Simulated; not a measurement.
This concerns the energy of configuration A over configuration B. The value is E(A) − E(B).

Cell A: a slab of composition Ti18WN18 built on Ti (hcp, P6₃/mmc) (0001), with 18 atoms on that crystal's sites, 37 atoms, hexagonal cell of 8.82 Å (67.4 Å²), symmetry P3m1 within 0.02 Å, 4.6 Å thick under 17 Å of vacuum, in-plane vectors held at the crystal's; planes from bottom to top: Ti9 | N9 | Ti9 | N9 | W; foreign atoms: six times N bound to 6 Ti at 1.98–2.28 Å; WN3 bound through W to 3 Ti at 2.77 Å; three times N bound to 3 Ti at 1.89–1.91 Å; N bound to 6 Ti at 1.95–2.50 Å; N bound to 6 Ti at 2.04–2.18 Å; three times N bound to 3 Ti at 1.87–1.92 Å and others; partly filled levels (a metallic host or states in the gap) with PBE; spin state with PBE: run without spin, k-point mesh 5×5×1.
```yaml
crystal:
  lattice:
    - [8.81956, 0.00000, 0.00000]
    - [-4.40978, 7.63796, 0.00000]
    - [0.00000, 0.00000, 21.13600]
  atoms:
    - { symbol: Ti, position: [0.11667, 0.22500, 0.37458] }
    - { symbol: N, position: [0.99942, 0.00080, 0.43315] }
    - { symbol: Ti, position: [0.21709, 0.10084, 0.49074] }
    - { symbol: N, position: [0.11691, 0.22512, 0.55290] }
    - { symbol: Ti, position: [0.11459, 0.55208, 0.37975] }
    - { symbol: N, position: [0.99942, 0.33195, 0.43315] }
    - { symbol: Ti, position: [0.21709, 0.44958, 0.49074] }
    - { symbol: N, position: [0.11355, 0.55312, 0.54136] }
    - { symbol: Ti, position: [0.11459, 0.89584, 0.37975] }
    - { symbol: N, position: [0.00000, 0.66667, 0.42048] }
    - { symbol: Ti, position: [0.22735, 0.78034, 0.50570] }
    - { symbol: N, position: [0.11355, 0.89376, 0.54136] }
    - { symbol: Ti, position: [0.44167, 0.22500, 0.37458] }
    - { symbol: N, position: [0.33471, 0.00080, 0.43315] }
    - { symbol: Ti, position: [0.55698, 0.10968, 0.50327] }
    - { symbol: N, position: [0.44154, 0.22512, 0.55290] }
    - { symbol: Ti, position: [0.44167, 0.55000, 0.37458] }
    - { symbol: N, position: [0.33333, 0.33333, 0.43117] }
    - { symbol: Ti, position: [0.56582, 0.44958, 0.49074] }
    - { symbol: N, position: [0.44154, 0.54975, 0.55290] }
    - { symbol: Ti, position: [0.44432, 0.88883, 0.38458] }
    - { symbol: N, position: [0.33471, 0.66725, 0.43315] }
    - { symbol: Ti, position: [0.55698, 0.78064, 0.50327] }
    - { symbol: N, position: [0.44461, 0.88897, 0.54643] }
    - { symbol: Ti, position: [0.77784, 0.22235, 0.38458] }
    - { symbol: N, position: [0.66667, 0.00000, 0.43835] }
    - { symbol: Ti, position: [0.88603, 0.10968, 0.50327] }
    - { symbol: N, position: [0.77769, 0.22205, 0.54643] }
    - { symbol: Ti, position: [0.77083, 0.55208, 0.37975] }
    - { symbol: N, position: [0.66587, 0.33195, 0.43315] }
    - { symbol: Ti, position: [0.88633, 0.43932, 0.50570] }
    - { symbol: N, position: [0.77291, 0.55312, 0.54136] }
    - { symbol: Ti, position: [0.77784, 0.88883, 0.38458] }
    - { symbol: N, position: [0.66587, 0.66725, 0.43315] }
    - { symbol: Ti, position: [0.88633, 0.78034, 0.50570] }
    - { symbol: N, position: [0.77769, 0.88897, 0.54643] }
    - { symbol: W, position: [0.33333, 0.33333, 0.59125] }
```

Cell B: a slab of composition Ti18WN18 built on Ti (hcp, P6₃/mmc) (0001), with 18 atoms on that crystal's sites, 37 atoms, hexagonal cell of 8.82 Å (67.4 Å²), symmetry P3m1 within 0.02 Å, 4.6 Å thick under 17 Å of vacuum, in-plane vectors held at the crystal's; planes from bottom to top: Ti9 | N9 | Ti | Ti8 | N9 | W, its two faces unlike (dipole correction applied); foreign atoms: three times N bound to 6 Ti at 2.04–2.23 Å; three times N bound to 3 Ti at 1.89–1.92 Å; three times N bound to 3 Ti at 1.90 Å; three times N bound to 6 Ti at 2.01–2.29 Å; WN3 bound through W to 1 Ti at 2.45 Å; three times N bound to 6 Ti at 1.97–2.28 Å; partly filled levels (a metallic host or states in the gap) with PBE; spin state with PBE: run without spin, k-point mesh 5×5×1.
```
CELL_PARAMETERS angstrom
      8.81956     0.00000     0.00000
     -4.40978     7.63796     0.00000
      0.00000     0.00000    21.18521
ATOMIC_POSITIONS crystal
  Ti 0.11081 0.22207 0.38039
  N  0.99910 0.00090 0.43447
  Ti 0.21607 0.10857 0.49975
  N  0.11558 0.22446 0.54317
  Ti 0.11262 0.55857 0.38109
  N  0.99910 0.33152 0.43447
  Ti 0.21607 0.44083 0.49975
  N  0.10989 0.55312 0.54249
  Ti 0.11262 0.88738 0.38109
  N  0.99755 0.66544 0.43193
  Ti 0.22222 0.77778 0.50379
  N  0.10989 0.89011 0.54249
  Ti 0.44082 0.21497 0.37463
  N  0.33456 0.00245 0.43193
  Ti 0.55917 0.10857 0.49975
  N  0.44899 0.23130 0.55191
  Ti 0.44082 0.55918 0.37463
  N  0.33197 0.33265 0.42849
  Ti 0.55556 0.44444 0.47642
  N  0.44899 0.55101 0.55191
  Ti 0.44143 0.88738 0.38109
  N  0.33456 0.66544 0.43193
  Ti 0.55917 0.78393 0.49975
  N  0.44688 0.89011 0.54249
  Ti 0.77793 0.22207 0.38039
  N  0.66848 0.00090 0.43447
  Ti 0.88889 0.11111 0.50351
  N  0.77554 0.22446 0.54317
  Ti 0.78503 0.55918 0.37463
  N  0.66735 0.33265 0.42849
  Ti 0.89143 0.44083 0.49975
  N  0.76870 0.55101 0.55191
  Ti 0.77793 0.88919 0.38039
  N  0.66735 0.66803 0.42849
  Ti 0.89143 0.78393 0.49975
  N  0.77554 0.88442 0.54317
  W  0.55556 0.44444 0.59227
```

All numbers come from an electronic-structure code, plane waves with PAW, the program's default PAW set, cutoff 420 eV, 500 eV for r2SCAN. The structures are at rest with PBE, within the held lattices; other levels are single points on them. Neutral cells; Fermi-Dirac smearing of at most 0.10 eV in the solids, energies taken to zero width. The lattices are those relaxed with PBE or held as stated, so at other levels the solids can be strained, which adds to the spread. Larger cells are relaxed from a start prepared with the learned potential CHGNet, on a coarser mesh till forces fall under 0.03 eV/Å, which some starts already meet. A dispersion term (D3(BJ), or D4 for r2SCAN) was computed beside these levels and is taken off wherever the name lacks it. Nuclei at rest; no vibrational terms. Cells are local rest points, mostly with their start's symmetry. Spin-orbit coupling is left out. No Hubbard U is applied. No correction for cell size. Cell A has symmetry P3m1 within 0.02 Å and got no random move, so less symmetric positions, which may lie lower, weren't tried. Cell B has symmetry P3m1 within 0.02 Å and got no random move, so less symmetric positions, which may lie lower, weren't tried.

Estimate the value that r2SCAN returns for this input.

-1.17 eV for A less B, so A lies lower.

What do the other levels give, and how wide is the spread?


| Functional | value (eV) | less r2SCAN |
|---|---|---|
| PBE | -1.22 | -0.05 |

The levels shown span 0.05 eV, from PBE (-1.22) to r2SCAN (-1.17).
